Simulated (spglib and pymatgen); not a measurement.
```yaml
crystal:
  lattice:
    - [4.01898, 0.00000, 0.00000]
    - [0.00000, 4.01898, 0.00000]
    - [0.00000, 0.00000, 6.92999]
  atoms:
    - { symbol: Eu, position: [0.00000, 0.50000, 0.79854] }
    - { symbol: Eu, position: [0.50000, 0.00000, 0.20146] }
    - { symbol: H, position: [0.00000, 0.00000, 0.00000] }
    - { symbol: H, position: [0.50000, 0.50000, 0.00000] }
    - { symbol: Cl, position: [0.00000, 0.50000, 0.35055] }
    - { symbol: Cl, position: [0.50000, 0.00000, 0.64945] }
```

Convert this structure to an XYZ file.


```xyz
6
Lattice="4.0190 0.0000 0.0000 0.0000 4.0190 0.0000 0.0000 0.0000 6.9300" Properties=species:S:1:pos:R:3 pbc="T T T"
Eu     0.0000     2.0095     5.5339
Eu     2.0095     0.0000     1.3961
H      0.0000     0.0000     0.0000
H      2.0095     2.0095     0.0000
Cl     0.0000     2.0095     2.4293
Cl     2.0095     0.0000     4.5007
```

Coordinates from mp-1070860 of the Materials Project (computed, not measured). Worked out with spglib and pymatgen to 0.01 Å.
